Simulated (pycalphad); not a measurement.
Source of the numbers: pycalphad with the COST 507 light-alloy database (1999); pressure 1 atm. These are 1990s assessments: newer ones move some temperatures and phases. Amounts are mole fractions of atoms. Diffusion is slow at the low end, where real alloys seldom reach equilibrium.

Problem. Give the equilibrium state of Fe-1.18Ti (at.%) at 1400 K.

Solution. 
```
T = 1400.00 K, P = 101325 Pa, N = 1 mol of atoms
G = -73664 J/mol, H = 41495 J/mol, S = 82.26 J/(mol K)  (SER reference)
chemical potentials (J/mol): Fe -72552, Ti -166798
phase             fraction      x(Fe)      x(Ti)
BCC_A2              0.8329     0.9872     0.0128
FCC_A1              0.1671     0.9931     0.0069
```

Problem. Give the equilibrium state of Fe-1.18Ti (at.%) at 500 K.

Solution. bcc, fraction 0.966, with 0.06 Ti at.%; LAVES_C14, fraction 0.034, with 33.3 Ti at.%.

Database names, with the compositions (at.%) that they take in these runs: LAVES_C14: Fe 67-69 Ti 31-33. FCC_A1 is fcc; BCC_A2 is bcc.
